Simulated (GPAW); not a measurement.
# Fe3 Cr3 Fe3 001: which magnetic order is lowest

Does Fe3 Cr3 Fe3 001 prefer parallel or opposed moments, or none?

Calculated with GPAW 26.7.0; PBE; plane waves with GPAW's PAW setups, scalar-relativistic.

**1. Starting point**

The cell holds 9 atoms: 6 Fe and 3 Cr. Cell: a = 2.884 Å, b = 2.884 Å, c = 23.422 Å, α = 90.0°, β = 90.0°, γ = 90.0°. ideal sites on the substrate's mesh, layer spacings from atomic volumes, unrelaxed, 12 A of vacuum. Vacuum lies along c.

**2. Run 1 (ferro ++++++)**

The parallel start comes first: it fits the smallest cell, keeps the most symmetry and shows whether parallel moments form.

The input, order1.py:

```python
import json
import numpy as np
from ase import Atoms
from ase.parallel import paropen, parprint
from gpaw import GPAW

atoms = Atoms(['Fe', 'Fe', 'Fe', 'Cr', 'Cr', 'Cr', 'Fe', 'Fe', 'Fe'],
    cell=[[2.884, 0.0, 0.0],
         [0.0, 2.884, 0.0],
         [0.0, 0.0, 23.4218]],
    scaled_positions=[[0.0, 0.0, 0.256172],
         [0.5, 0.5, 0.316744],
         [0.0, 0.0, 0.377316],
         [0.5, 0.5, 0.438401],
         [0.0, 0.0, 0.5],
         [0.5, 0.5, 0.561599],
         [0.0, 0.0, 0.622684],
         [0.5, 0.5, 0.683256],
         [0.0, 0.0, 0.743828]],
    pbc=True,
    magmoms=[2.6, 2.6, 2.6, 0.0, 0.0, 0.0, 2.6, 2.6, 2.6])
atoms.calc = GPAW(mode={'name': 'pw', 'ecut': 450},
    xc='PBE',
    kpts={'size': (20, 20, 1), 'gamma': True},
    occupations={'name': 'fermi-dirac', 'width': 0.05},
    convergence={'density': 1e-05, 'energy': 1e-05},
    maxiter=250,
    mixer={'name': 'pulay', 'beta': 0.03, 'nmaxold': 8, 'weight': 100},
    symmetry={'tolerance': 1e-4},
    txt='order1.txt')
e = atoms.get_potential_energy(force_consistent=True)
res = {'free_energy': e, 'energy_sigma0': atoms.get_potential_energy(), 'fermi_energy': atoms.calc.get_fermi_level()}
res['moments'] = atoms.get_magnetic_moments().tolist()
res['total'] = atoms.get_magnetic_moment()
parprint('site moments (muB):', np.round(res['moments'], 3))
parprint(f"total moment: {res['total']:.3f} muB")
parprint(f'free energy: {e:.6f} eV')
atoms.calc.write('order1.gpw')
with paropen('results.json', 'w') as f:
    json.dump(res, f)
```

Run with:

```
$ OMP_NUM_THREADS=1 mpirun -n 4 gpaw python order1.py > order1.log
```

Numbers of over 12 decimals in the logs are rounded to 6 here.

The program printed:

```text
site moments (muB): [ 2.928  2.41   2.277 -1.198  1.121 -1.198  2.277  2.41   2.928]
total moment: 14.073 muB
free energy: -79.241472 eV

--- order1.txt ---
Input parameters:
  mode=PW(ecut=450),
  convergence={'density': 1e-05, 'energy': 1e-05},
  kpts=MonkhorstPack(size=(20, 20, 1), gamma=True),
  maxiter=250,
  mixer=Pulay(name='pulay', nmaxold=8, beta=0.03, weight=100, sigma=0.015, g_ss=None),
  occupations=Occupations(name='fermi-dirac', width=0.05),
  symmetry=Symmetry(tolerance=0.0001),
  xc=XC(name='PBE')

Diagonalizing LCAO Hamiltonian
Converting LCAO to pw mode
   .------.
  /|      |
 * |      |
 | |      |
 | |      |
 | |      |
 | |      |
 | |      |
 | |      |
 Fe|      |
 | |  Fe  |
 | |      |
 | |      |
 Fe|      |
 | |  Cr  |
 | |      |
 | |      |
 Cr|  Cr  |
 | |      |
 | |      |
 Fe|      |
 | |  Fe  |
 | |      |
 | |      |
 Fe|      |
 | |      |
 | |      |
 | |      |
 | |      |
 | .------.
 |/      /
 *------*

Atoms  # Å, Bohr magnetons
|   | symbol |        x |        y |         z |    initial magnetic moments |
|---|--------|----------|----------|-----------|-----------------------------|
| 0 |     Fe | 0.000000 | 0.000000 |  6.000009 | ( 0.0000,  0.0000,  2.6000) |
| 1 |     Fe | 1.442000 | 1.442000 |  7.418715 | ( 0.0000,  0.0000,  2.6000) |
| 2 |     Fe | 0.000000 | 0.000000 |  8.837420 | ( 0.0000,  0.0000,  2.6000) |
| 3 |     Cr | 1.442000 | 1.442000 | 10.268141 | ( 0.0000,  0.0000,  0.0000) |
| 4 |     Cr | 0.000000 | 0.000000 | 11.710900 | ( 0.0000,  0.0000,  0.0000) |
| 5 |     Cr | 1.442000 | 1.442000 | 13.153659 | ( 0.0000,  0.0000,  0.0000) |
| 6 |     Fe | 0.000000 | 0.000000 | 14.584380 | ( 0.0000,  0.0000,  2.6000) |
| 7 |     Fe | 1.442000 | 1.442000 | 16.003085 | ( 0.0000,  0.0000,  2.6000) |
| 8 |     Fe | 0.000000 | 0.000000 | 17.421791 | ( 0.0000,  0.0000,  2.6000) |

Unit cell  # Å
| periodic |        x |        y |         z |   lengths |    angles |
|----------|----------|----------|-----------|-----------|-----------|
|      yes | 2.884000 | 0.000000 |  0.000000 |  2.884000 | 90.000000 |
|      yes | 0.000000 | 2.884000 |  0.000000 |  2.884000 | 90.000000 |
|      yes | 0.000000 | 0.000000 | 23.421800 | 23.421800 | 90.000000 |

Number of symmetries: 16

BZ-sampling:
  Number of BZ points: 400
  Number of IBZ points: 66

  Monkhorst-Pack size: [20, 20, 1]
  Monkhorst-Pack shift: [0.025, 0.025, 0.0]

K-points  # in reciprocal-cell coordinates
|     |                                coordinates |     weight |
|-----|--------------------------------------------|------------|
|   0 | ( -0.00000000,  -0.00000000,   0.00000000) | 0.00250000 |
|   1 | (  0.05000000,  -0.00000000,   0.00000000) | 0.01000000 |
|   2 | (  0.05000000,   0.05000000,   0.00000000) | 0.01000000 |
|   3 | (  0.10000000,  -0.00000000,   0.00000000) | 0.01000000 |
|   4 | (  0.10000000,   0.05000000,   0.00000000) | 0.02000000 |
|   5 | (  0.10000000,   0.10000000,   0.00000000) | 0.01000000 |
|   6 | (  0.15000000,  -0.00000000,   0.00000000) | 0.01000000 |
|   7 | (  0.15000000,   0.05000000,   0.00000000) | 0.02000000 |
|   8 | (  0.15000000,   0.10000000,   0.00000000) | 0.02000000 |
|   9 | (  0.15000000,   0.15000000,   0.00000000) | 0.01000000 |
| ... |                                            |            |
|  65 | (  0.50000000,   0.50000000,   0.00000000) | 0.00250000 |

Plane wave coefficients: 4264
Cutoff: 450.000000 eV

Spin-components: 2 (collinear spins)
Bands:           53
Projectors:      54
Spin-degeneracy: 1
Datatype:        complex128

Parallelization:
  kpt:    4
  domain: 1
  band:   1

Density:
  Valence electrons: 66.0
  Components: 2
  Grid points: [ 15  15 120]
  Charge: 0.0  # |e|

Potential:
  Grid points: [ 15  15 120]

species:
  Fe:
    name:    Iron
    Z:       26.0
    valence: 8
    core:    18
    charge:  0.0  # [|e|]
    compensation charges:
      type: gauss
      rc: 0.33  # [Å]
      lmax: 2
    cutoffs:
      filter: 2.06  # [Å]
      core: 2.67  # [Å]
    projectors
    | kind |    occ | energy [eV] | rcut [Å] |
    |------|--------|-------------|----------|
    |   4s |  2.000 |      -5.291 |    1.164 |
    |   4p |  0.000 |      -1.326 |    1.058 |
    |   3d |  6.000 |      -7.505 |    1.058 |
    |    s |        |      21.920 |    1.164 |
    |    p |        |      25.885 |    1.058 |
    |    d |        |      19.706 |    1.058 |

    Using partial waves for Fe as LCAO basis

  Cr:
    name:    Chromium
    Z:       24.0
    valence: 6
    core:    18
    charge:  0.0  # [|e|]
    compensation charges:
      type: gauss
      rc: 0.35  # [Å]
      lmax: 2
    cutoffs:
      filter: 2.14  # [Å]
      core: 3.04  # [Å]
    projectors
    | kind |    occ | energy [eV] | rcut [Å] |
    |------|--------|-------------|----------|
    |   4s |  1.000 |      -4.007 |    1.164 |
    |   4p |  0.000 |      -0.989 |    1.217 |
    |   3d |  5.000 |      -2.913 |    1.111 |
    |    s |        |      23.205 |    1.164 |
    |    p |        |      26.223 |    1.217 |
    |    d |        |      24.299 |    1.111 |

    Using partial waves for Cr as LCAO basis

Reference energy: -293463.859949  # eV

eigensolver:
  PPCG
  Converge bands: occupied
  niter=2

density mixing:
  Pulay-Mixer
  Linear mixing parameters: 0.03
  Old densities: 8
  Fourier metric: weight=100, sigma=0.015

occupation numbers:
  Fermi-Dirac:
    width: 0.0500  # eV

poisson solver:
  ecut: 3600.000000  # eV

xc functional:
  name: PBE with 2 nearest neighbor stencil

convergence criteria:
- Maximum integral of absolute [dens]ity change: 1e-05 electrons / valence electron
- Maximum [total energy] change in last 3 cyles: 1e-05 eV / valence electron
- Maximum integral of absolute [eigenst]ate change: 4e-08 eV^2 / valence electron
maximum number of iterations: 250

SCF iterations
|iter     |      energy | eigst |  dens |  magmom |
|---------|-------------|-------|-------|---------|
|iter:   1|       0s |  -92.872688 | +0.53 |       | +15.6353|
|iter:   2|      13s |  -86.031122 | -0.66 | -0.49 | +15.5381|
|iter:   3|      25s |  -84.618672 | -1.14 | -0.67 | +15.5386|
|iter:   4|      37s |  -82.981331 | -1.78 | -0.70 | +15.4908|
|iter:   5|      49s |  -81.125466 | -1.42 | -0.78 | +15.4011|
|iter:   6|      61s |  -79.504671 | -1.24 | -0.86 | +15.2773|
|iter:   7|      73s |  -78.794813 | -0.80 | -1.00 | +15.0711|
|iter:   8|      86s |  -79.098551 | -1.21 | -1.19 | +15.1423|
|iter:   9|      98s |  -78.763541 | -1.69 | -1.06 | +15.0460|
|iter:  10|     110s |  -78.838160 | -2.32 | -1.25 | +15.0064|
[... 61 iterations left out ...]
|iter:  72|     753s |  -79.207228c| -8.82c| -4.76 | +14.0730|
|iter:  73|     759s |  -79.207228c| -9.30c| -4.76 | +14.0730|
|iter:  74|     765s |  -79.207228c| -9.10c| -4.76 | +14.0730|
|iter:  75|     770s |  -79.207228c| -8.55c| -4.77 | +14.0730|
|iter:  76|     776s |  -79.207228c| -8.94c| -4.81 | +14.0731|
|iter:  77|     782s |  -79.207228c| -8.91c| -4.84 | +14.0731|
|iter:  78|     787s |  -79.207228c| -9.25c| -4.93 | +14.0731|
|iter:  79|     793s |  -79.207227c| -9.13c| -4.97 | +14.0731|
|iter:  80|     799s |  -79.207226c| -8.74c| -4.99 | +14.0732|
|iter:  81|     804s |  -79.207226c| -8.94c| -5.05c| +14.0732|

Converged in 81 steps
Energy contributions relative to reference atoms: (reference = -293463.859949)

Energy contributions:
  Kinetic:          -6.331860
  Coulomb:          -5.159900
  Zero:              1.462402
  External:          0.000000
  Xc:              -69.143622
  Entropy:          -0.068492
  Spinorbit:         0.000000
  ----------------------------
  Free energy:     -79.241472
  Extrapolated:    -79.207226

dipole moment: (-35.307051, -35.307051, -0.000310)  # |e|*Ang

Total magnetic moment: (0.000000, 0.000000, 14.073178)

Local magnetic moments
|        x |        y |         z |
|----------|----------|-----------|
| 0.000000 | 0.000000 |  2.928402 |  # Fe   0
| 0.000000 | 0.000000 |  2.409848 |  # Fe   1
| 0.000000 | 0.000000 |  2.277047 |  # Fe   2
| 0.000000 | 0.000000 | -1.197504 |  # Cr   3
| 0.000000 | 0.000000 |  1.120777 |  # Cr   4
| 0.000000 | 0.000000 | -1.197504 |  # Cr   5
| 0.000000 | 0.000000 |  2.277047 |  # Fe   6
| 0.000000 | 0.000000 |  2.409848 |  # Fe   7
| 0.000000 | 0.000000 |  2.928402 |  # Fe   8

Fermi level: 3.981
Eigenvalues  # (at kpt = [-0.000, -0.000, 0.000])
| band index |      eig [eV] | occ [0-1] |      eig [eV] | occ [0-1] |
|------------|---------------|-----------|---------------|-----------|
|          0 |        -4.061 |     1.000 |        -4.010 |     1.000 |
|        ... |               |           |               |           |
|         26 |         1.943 |     1.000 |         4.055 |     0.184 |
|         27 |         2.063 |     1.000 |         4.055 |     0.184 |
|         28 |         2.173 |     1.000 |         4.218 |     0.009 |
|         29 |         2.190 |     1.000 |         4.250 |     0.005 |
|         30 |         2.824 |     1.000 |         4.250 |     0.005 |
|         31 |         2.824 |     1.000 |         4.266 |     0.003 |
|         32 |         2.845 |     1.000 |         4.267 |     0.003 |
|         33 |         2.845 |     1.000 |         4.291 |     0.002 |
|         34 |         2.980 |     1.000 |         4.839 |     0.000 |
|         35 |         2.980 |     1.000 |         4.984 |     0.000 |
|         36 |         3.131 |     1.000 |         5.023 |     0.000 |
|         37 |         3.201 |     1.000 |         5.035 |     0.000 |
|         38 |         3.224 |     1.000 |         5.054 |     0.000 |
|         39 |         3.240 |     1.000 |         5.054 |     0.000 |
|         40 |         3.286 |     1.000 |         5.101 |     0.000 |
|        ... |               |           |               |           |
|         52 |         7.373 |     0.000 |         7.761 |     0.000 |

No gap
No difference between direct/indirect transitions
```

Run time: 14 min. Hardware: 4 MPI ranks of Arm Neoverse V1, shared host; peak memory 1.4 GiB; 55 min of CPU time.

Spin moment in the augmentation sphere by atom:

```
atom  spin moment in the augmentation sphere (μB)
 Fe1                                         2.93
 Fe2                                         2.41
 Fe3                                         2.28
 Cr4                                        -1.20
 Cr5                                         1.12
 Cr6                                        -1.20
 Fe7                                         2.28
 Fe8                                         2.41
 Fe9                                         2.93
```

Read from the output:

| Quantity | Value |
| --- | --- |
| magnetization | 14.07 μB |
| final state | ferrimagnetic |

After 81 cycles the largest moment stands at 2.93 μB.

[end of part 1 of 2]

[Logs and program files are shortened in this print: banners, set-up blocks, solver, clock and traceback lines can be left out without a mark of their own.]

[Logs are printed without paths, hosts, clocks, repeated set-up lines and the standing remarks that a program may print on its own settings, such as how far it seeks lower states.]

[Hosts, paths, dates, database ids (printed as entryN), source tags and the programs' standing remarks are cut or masked in the printed files.]

[Where a cell is said to come from a database of computed structures, the database is the Materials Project.]
